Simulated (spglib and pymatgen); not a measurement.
Ag₅Hg₄P₈Cl₅: monoclinic, a = 14.6495 Å, b = 11.1511 Å, c = 6.3610 Å, α = 90.00°, β = 103.58°, γ = 90.00°.

### Question
Compute d for (-1 1 1) and (-1 3 -2) and their interplanar angle.

### Answer
d(-1 1 1) = 5.440 Å, d(-1 3 -2) = 2.279 Å, angle between normals 104.8°; both lie in the zone [-5 -3 -2].

### Question
Compute d for (3 -1 2) and (320) and their interplanar angle.

### Answer
d(3 -1 2) = 2.300 Å, d(320) = 3.614 Å, angle between normals 68.4°; both lie in the zone [-4 6 9].

### Question
Compute d for (-1 -1 3) and (1 -2 3) and their interplanar angle.

### Answer
d(-1 -1 3) = 2.074 Å, d(1 -2 3) = 1.862 Å, angle between normals 17.8°; both lie in the zone [121].

Structure: Materials Project mp-568540, relaxed with DFT. By spglib and pymatgen, symprec 0.01 Å.
